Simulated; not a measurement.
# Debugging a many-body input for TeWO (2H monolayer (Janus))

Aim: the G0W0 gap of TeWO (2H monolayer (Janus)). The first input has a fault.

Calculated with an electronic-structure code; G0W0 on PBE, plane waves, PAW; PAW set soft_1.

## 1. The structure

The cell holds 3 atoms: 1 W, 1 O and 1 Te. Cell: a = 3.187 Å, b = 3.187 Å, c = 29.300 Å, α = 90.0°, β = 90.0°, γ = 120.0°. Vacuum lies along c.

The structure was relaxed with PBE. The runs that relaxed it are not among those shown. Spin-orbit coupling is left out unless a step names it. The Coulomb interaction is cut off across the vacuum.

## 2. First try

input.yaml reads:

```yaml
crystal:
  lattice:
    - [3.1874273731, 0.0, 0.0]
    - [-1.5937136866, 2.7603930778, 0.0]
    - [0.0, 0.0, 29.3]
  atoms:
    - { symbol: W, position: [0.3333333333, 0.6666666667, 0.5153992336] }
    - { symbol: O, position: [0.6666666667, 0.3333333333, 0.5520064464] }
    - { symbol: Te, position: [0.6666666667, 0.3333333333, 0.4479935536] }
  periodic: [true, true, false]
kpoints:
  mp_grid: { grid: [6, 6, 1] }
hamiltonian:
  xc: pbe
  pseudopotentials: { kind: paw, paw: { folder: soft_1 } }
scf:
  occupations: { method: fixed }
gw:
  n_empty_bands: 2
  ecut_chi: 80
  qp_bands: [v2, c2]
  qp_kpoints: band_edges
  screening: { model: contour_deformation }
```

Run with:

```
$ dft run input.yaml --threads 8 --pin off --max-ram 17510MiB --backend cpu --events-out ev --progress --plain --runs-dir out
```

Numbers of over 12 decimals in the logs are rounded to 6 here.

The log of the run:

```text
Engine: dft, aarch64-unknown-linux-gnu
Pseudopotentials: kind: paw
Pseudopotential: W, paw, valence charge 14, recommended cutoff 420 eV (normal), soft_1/W.paw
Pseudopotential: O, paw, valence charge 6, recommended cutoff 420 eV (normal), soft_1/O.paw
Pseudopotential: Te, paw, valence charge 16, recommended cutoff 420 eV (normal), soft_1/Te.paw
Functional definition: PBE
  parameter kappa = 0.804
  parameter beta = 0.066725
  exchange = pbe_x(kappa = kappa, mu = beta*pi^2/3)
  correlation = pbe_c(beta = beta)
Crystal: 3 atoms, lattice volume = 257.798 Å³
Basis set: ecut = 420 eV, 5113 PW (Γ)
Bands: 22, of which v1, the nominal top of the filled ones, is band 18 counted from 1 (17 counted from 0)
Symmetry: 6 space group operations
Space group: P3m1 (ITA 156), of the structure as read, at distance tolerance 6.4e-5 Å
k-points: 7 of 36 (time reversal used)
Non-local potential: W, projectors of the file, l = 0: 3, l = 1: 2, l = 2: 2, l = 3: 1
Non-local potential: O, projectors of the file, l = 0: 2, l = 1: 2, l = 2: 1
Non-local potential: Te, projectors of the file, l = 0: 2, l = 1: 2, l = 2: 2, l = 3: 1
PAW form: soft (Blöchl's): semilocal exchange-correlation on the pseudo side does not see the compensation charge
PAW one-centre angular grid: W, 590 points (default); XC on 64 Gauss nodes
PAW one-centre angular grid: O, 110 points (default); XC on 64 Gauss nodes
PAW one-centre angular grid: Te, 590 points (default); XC on 64 Gauss nodes
Initial density: superposition of atomic densities (neutral atoms: chi_scale 0, normalization atom)
Initial wavefunctions: pseudopotential atomic-orbital guess
Functional: x = pbe(κ = 0.804, μ = 0.219515), c = pbe(β = 0.066725)
SCF iter   1: F=—  HF=-17934.594840 eV  |F-HF|=—  |Δ(HF+E_count)|=         —  Δρ=4.80e-2  dr2=1.10e1  ethr=3.10e-3  ⟨swp⟩=7.9  Hψ=912  notcnv=0  defer=14
preconditioner: auto → Resta (q_TF=auto, 1.965 Å⁻¹)  ε∞=2.3  [insulator: Δε(μ)=1.801 eV  Ē_g=8.181 eV  n_scr=18 (ndim 8)  ℏωp=9.3 eV  f_vac=0.764  ε∞_Penn≈2.3  vacuum switching on, ρ_ref=4.9e-3 e/Å³]
SCF iter   2: F=—  HF=-17935.360696 eV  |F-HF|=—  |Δ(HF+E_count)|=   7.66e-1  Δρ=6.85e-2  dr2=5.04e1  ethr=3.10e-3  ⟨swp⟩=6.4  Hψ=558  notcnv=0  defer=12  recentre
SCF iter   3: F=—  HF=-17933.265162 eV  |F-HF|=—  |Δ(HF+E_count)|=    2.10e0  Δρ=2.22e-2  dr2=4.15e0  ethr=3.10e-3  ⟨swp⟩=6.1  Hψ=523  notcnv=0  defer=13
SCF iter   4: F=—  HF=-17932.778115 eV  |F-HF|=—  |Δ(HF+E_count)|=   4.87e-1  Δρ=7.84e-3  dr2=2.15e-1  ethr=3.10e-3  ⟨swp⟩=3.4  Hψ=292  notcnv=0  defer=12
SCF iter   5: F=—  HF=-17932.774831 eV  |F-HF|=—  |Δ(HF+E_count)|=   3.28e-3  Δρ=7.22e-3  dr2=1.79e-1  ethr=5.96e-4  ⟨swp⟩=3.7  Hψ=384  notcnv=0  defer=13
SCF iter   6: F=—  HF=-17932.752920 eV  |F-HF|=—  |Δ(HF+E_count)|=   2.19e-2  Δρ=2.51e-3  dr2=2.17e-2  ethr=4.97e-4  ⟨swp⟩=2.6  Hψ=221  notcnv=0  defer=13
SCF iter   7: F=—  HF=-17932.751548 eV  |F-HF|=—  |Δ(HF+E_count)|=   1.37e-3  Δρ=3.75e-4  dr2=7.45e-4  ethr=6.03e-5  ⟨swp⟩=3.4  Hψ=321  notcnv=0  defer=14
SCF iter   8: F=—  HF=-17932.751505 eV  |F-HF|=—  |Δ(HF+E_count)|=   4.31e-5  Δρ=2.32e-4  dr2=1.44e-4  ethr=2.07e-6  ⟨swp⟩=3.0  Hψ=334  notcnv=0  defer=14
SCF iter   9: F=—  HF=-17932.751489 eV  |F-HF|=—  |Δ(HF+E_count)|=   1.61e-5  Δρ=1.35e-4  dr2=3.83e-5  ethr=4.00e-7  ⟨swp⟩=3.3  Hψ=326  notcnv=0  defer=14
SCF iter  10: F=—  HF=-17932.751480 eV  |F-HF|=—  |Δ(HF+E_count)|=   8.83e-6  Δρ=5.76e-5  dr2=7.48e-6  ethr=1.06e-7  ⟨swp⟩=3.0  Hψ=283  notcnv=0  defer=13
SCF iter  11: F=—  HF=-17932.751478 eV  |F-HF|=—  |Δ(HF+E_count)|=   2.00e-6  Δρ=6.91e-6  dr2=1.20e-7  ethr=2.78e-10  ⟨swp⟩=13.1  Hψ=1248  notcnv=0
SCF iter  12: F=-17932.751478 eV  HF=-17932.751478 eV  |F-HF|=1.44e-8  |Δ(HF+E_count)|=   1.16e-8  Δρ=3.66e-6  dr2=2.18e-8  ethr=2.78e-10  ⟨swp⟩=3.3  Hψ=364  notcnv=0
SCF 1 converged in 12 iterations: F = -17932.751478 eV  dr2 = 2.18e-8
[...]
NSCF: frozen V_eff on 7 k-points
G₀W₀ screening: q 1/7
[... further progress lines ...]
SCF converged after 12 iterations
Free energy (F): -17932.751478 eV
Harris-Foulkes:  -17932.751478 eV  (|F-HF|=1.44e-8)
Internal energy: -17932.751478 eV  (E = F + TS)
E sigma→0 (E₀):  -17932.751478 eV
Fermi energy:    -4.596465 eV
--- Per-component energies (eV) ---
  E_band       = -1048.836902
  E_kinetic    = 760.868183
  E_local      = -80082.742261  (includes V_loc(G=0)·N_el)
  E_nonlocal   = 93.847900
  E_hartree    = 39602.088411
  E_xc         = -460.875362
  E_vxc        = -423.579314  (∫ρ·V_xc dr)
  E_paw        = -13411.548821  (= ΣΔE_a)
  E_vpaw       = -601.405535  (= ΣTr[D̂ρ^β])
  E_aug_tail   = 0.000963  (compensation charges beyond the density's cutoff)
  E_ewald      = 35565.609510
  E_smearing   = -0.000000  (= −TS)
  E_closure    = 0.000000  (closes the sum)
  Σ components = -17932.751478   (vs F -17932.751478, Δ=0.00e0)
--- Band table (eV; the first three rows and the last of 7) ---
  k-point 0: bands = [... 14 lower, -8.9977, -5.7465, -5.7465, -4.5965, -2.4538 (-2.4537°), -2.4538 (-2.4537°), -2.2976, -1.2122]
  k-point 1: bands = [... 14 lower, -8.5805, -6.9283, -6.0002, -5.0143, -2.8996, -2.3194 (-2.3194°), -2.2937, -1.6157]
  k-point 2: bands = [... 14 lower, -9.4904, -7.9588, -6.1239, -5.8750, -3.8354, -2.5833, -1.8634, -0.8539]
  k-point 6: bands = [... 14 lower, -9.4809, -9.2675, -7.4666, -5.8638, -3.8339, -3.0141, -1.4254, -0.9860]
  ° read free of the cell's end (the report's vacuum.weakly_bound_levels)
--- G₀W₀: contour deformation, 7 samples at zero and on the imaginary axis and 2 off it, 36 q-points, 2 empty bands' worth ---
  eigenvalues of the whole cell's RPA ε∞ on this k-mesh (on a slab, of 1 + 4πα/V) = 1.1127, 3.1577, 3.1577; static W/v taken at q = 0 is 0.534317
  gw.qp_kpoints: band_edges: 7 of 7 stored k-points solved, in 1 pass; an edge of the gap read off the rows below is read off those points alone
  `?` marks the rows in doubt; gw_qp.tsv's column doubts and the gw_qp event give each row's grounds
    ik  band        ε_KS         Σx   Σc(E_QP)       V_xc       Z   E_QP_lin       E_QP  E_QP is
     0    17     -5.7465   -20.4328     2.0363   -19.3643  0.6794    -4.8147    -4.7787  root
     0    18     -4.5965   -19.9953     2.1391   -18.7028  0.6875    -3.7663    -3.7499  root
     0    19     -2.4538   -16.4564    -1.7645   -21.1030  0.7586     0.5553     0.4283  root ?
     0    20     -2.4538   -16.4564    -1.7645   -21.1030  0.7586     0.5553     0.4283  root ?
     1    17     -6.0002   -19.7871     2.0468   -18.6793  0.6818    -5.0991    -5.0611  root
     1    18     -5.0143   -21.0443     2.3060   -19.4941  0.6725    -4.2768    -4.2585  root
     1    19     -2.8996   -13.6608    -1.7077   -17.8361  0.7224    -0.5642    -0.4320  root ?
     1    20     -2.3194   -16.2613    -2.0086   -20.7611  0.7199     0.2404     0.1717  root
     2    17     -6.1239   -19.0785     2.1476   -17.7032  0.7005    -5.3777    -5.3515  root
     2    18     -5.8750   -20.3285     2.6536   -18.3999  0.6499    -5.1797    -5.1501  root
     2    19     -3.8354   -13.9253    -2.2661   -18.0367  0.7086    -1.7230    -1.9900  root ?
     2    20     -2.5833   -15.7197    -2.4614   -20.2754  0.6895    -0.4072    -0.4889  root ?
     3    17     -6.0856   -18.8522     2.2613   -17.2249  0.7139    -5.4685    -5.4515  root
     3    18     -5.7971   -20.6342     2.7190   -18.5483  0.6656    -5.1732    -5.1640  root
     3    19     -3.8800   -12.9405    -2.3644   -17.2019  0.7118    -1.7358    -1.9831  root ?
     3    20     -2.4874   -16.4883    -3.1421   -21.4613  0.6744    -0.2922    -0.6565  root ?
     4    17     -7.1490   -18.2986     2.4647   -16.4715  0.6903    -6.5145    -6.5114  root
     4    18     -5.4417   -20.4105     2.3189   -18.8934  0.6748    -4.6645    -4.6399  root
     4    19     -3.6353   -14.6000    -2.1949   -18.5674  0.7065    -1.5396    -1.8629  root ?
     4    20     -2.7171   -14.2836    -2.4460   -18.8027  0.6933    -0.5620    -0.6441  root
     5    17     -7.5992   -20.1891     3.2574   -17.1233  0.6337    -7.4187    -7.4075  root
     5    18     -5.5923   -19.4893     2.2346   -18.0979  0.6809    -4.7769    -4.7490  root
     5    19     -3.8191   -14.1540    -2.3614   -18.2799  0.6958    -1.7901    -2.0546  root ?
     5    20     -2.7837   -15.6414    -2.6413   -20.3582  0.6659    -0.6808    -0.7082  root
     6    17     -7.4666   -20.9071     3.3336   -17.7933  0.6615    -7.2501    -7.2469  root
     6    18     -5.8638   -18.4172     2.0778   -17.3658  0.6795    -4.8813    -4.8374  root
     6    19     -3.8339   -15.1495    -2.6931   -19.5400  0.6693    -1.8868    -2.1365  root ?
     6    20     -3.0141   -14.7984    -2.3687   -19.0251  0.7002    -0.7999    -1.1561  root ?
```

Run time: 8.6 s. Hardware: 8 threads of Arm Neoverse V1, shared host; peak memory 0.58 GiB; 52 s of CPU time.

**Diagnosis.**

The run ended normally, though the input holds a fault or crude settings.

The fault: two empty bands. The screening and the self-energy are sums over empty states, and two bands hold almost none of them; where the cut also splits a degenerate level, the program refuses for that.

It printed a gap of 1.61 eV, which is an artefact of the settings.

## 3. A better input

G0W0 replaces the xc potential by the self-energy, built once from these orbitals. Only a window of levels is corrected, while the sums run over the empty bands that the input names. This step takes PAW set soft_1 files.

input.yaml: that of step 2 with these lines changed.

```diff
@@ -18,4 +18,4 @@
 gw:
-  n_empty_bands: 2
-  ecut_chi: 80
+  n_empty_bands: 82
+  ecut_chi: 27.0
   qp_bands: [v2, c2]
```

The log of the run:

```text
[...]
Crystal: 3 atoms, lattice volume = 257.798 Å³
Basis set: ecut = 420 eV, 5113 PW (Γ)
Bands: 22, of which v1, the nominal top of the filled ones, is band 18 counted from 1 (17 counted from 0)
[... 1 set-up line left out ...]
[...]
k-points: 7 of 36 (time reversal used)
[...]
SCF iter   1: F=—  HF=-17934.594840 eV  |F-HF|=—  |Δ(HF+E_count)|=         —  Δρ=4.80e-2  dr2=1.10e1  ethr=3.10e-3  ⟨swp⟩=7.9  Hψ=912  notcnv=0  defer=14
[...]
SCF iter  12: F=-17932.751478 eV  HF=-17932.751478 eV  |F-HF|=1.44e-8  |Δ(HF+E_count)|=   1.16e-8  Δρ=3.66e-6  dr2=2.18e-8  ethr=2.78e-10  ⟨swp⟩=3.3  Hψ=364  notcnv=0
SCF 1 converged in 12 iterations: F = -17932.751478 eV  dr2 = 2.18e-8
[...]
NSCF: frozen V_eff on 7 k-points
G₀W₀ screening: q 1/7
[... further progress lines ...]
SCF converged after 12 iterations
Free energy (F): -17932.751478 eV
[...]
0    17     -5.7465   -20.4328     1.5212   -19.3643  0.7255    -5.2996    -5.2938  root
     0    18     -4.5965   -19.9953     1.5275   -18.7028  0.7244    -4.3626    -4.3615  root
     0    19     -2.4538   -16.4564    -3.5309   -21.1030  0.7221    -1.2726    -1.3382  root
     0    20     -2.4538   -16.4564    -3.5309   -21.1030  0.7221    -1.2726    -1.3382  root
     1    17     -6.0002   -19.7871     1.5297   -18.6793  0.7273    -5.5835    -5.5783  root
     1    18     -5.0143   -21.0443     1.8424   -19.4941  0.7199    -4.7241    -4.7221  root
     1    19     -2.8996   -13.6608    -3.1745   -17.8361  0.7329    -1.8680    -1.8988  root
     1    20     -2.3194   -16.2613    -3.4041   -20.7611  0.7166    -1.1648    -1.2238  root
[...]
6    17     -7.4666   -20.9071     3.1385   -17.7933  0.7125    -7.4420    -7.4420  root
     6    18     -5.8638   -18.4172     1.3884   -17.3658  0.7241    -5.5299    -5.5268  root
     6    19     -3.8339   -15.1495    -3.3687   -19.5400  0.7179    -2.7637    -2.8120  root
     6    20     -3.0141   -14.7984    -3.2214   -19.0251  0.7218    -1.9781    -2.0087  root
[key lines of the parts left out:]
Fermi energy:    -4.596465 eV
```

The job ended after 11 s (8 threads; peak memory 1.1 GiB).

Numbers from this step:

```
bands summed                                 : 100
plane waves in the screening matrix          : 103
q-points in the mesh                         : 36
G0W0 gap on the mesh                         : 1.401 eV
k of the valence top                         : 0, 0, 0
k of the conduction bottom                   : 0, -0.5, 0
starting gap on the mesh                     : 0.7164 eV
Z at the valence top                         : 0.7244
Z at the conduction bottom                   : 0.7342
least direct G0W0 gap on the computed points : 2.422 eV
```

The gap on the mesh goes from 0.72 eV to 1.40 eV, a correction of +0.68 eV. Between the two edge states, bare exchange in place of the xc potential would open the gap by 5.55 eV, and correlation takes back 4.87 eV.

## 4. Results

| Item | Value |
| --- | --- |
| first try | converged after 8.6 s |
| better run | G0W0 gap on the mesh 1.40 eV (6×6×1 mesh, 82 empty bands, screening to 27 eV, PAW set soft_1 files) |

What this shows: The second run differs in: empty bands and screening cutoff (eV). Bands and cutoff are finite, so the gap is not at the basis limit. The miss can reach some tenths of an eV and take either sign; the mesh is an error of its own. Mesh or cutoff lie under what a gap needs, so these runs test behaviour and cost; their gaps are not to be quoted. The mesh in the plane is coarse for a sheet; gap and any exciton binding can still move on denser ones. The many-body steps are scalar-relativistic: spin-orbit coupling is not in them.

[Paths, hosts, dates, memory and timing lines, banners, echoed tables and standing remarks are left out of the program output.]

[Logs are printed without paths, hosts, clocks, repeated set-up lines and the standing remarks that a program may print on its own settings, such as how far it seeks lower states.]

[Runs of the session that timed out or met a known fault of the program may be left out.]

[Cells called generated may have been cut or substituted from an entry of the Crystallography Open Database or the Materials Project.]

[Hosts, paths, dates, database ids (printed as entryN), source tags and the programs' standing remarks are cut or masked in the printed files.]
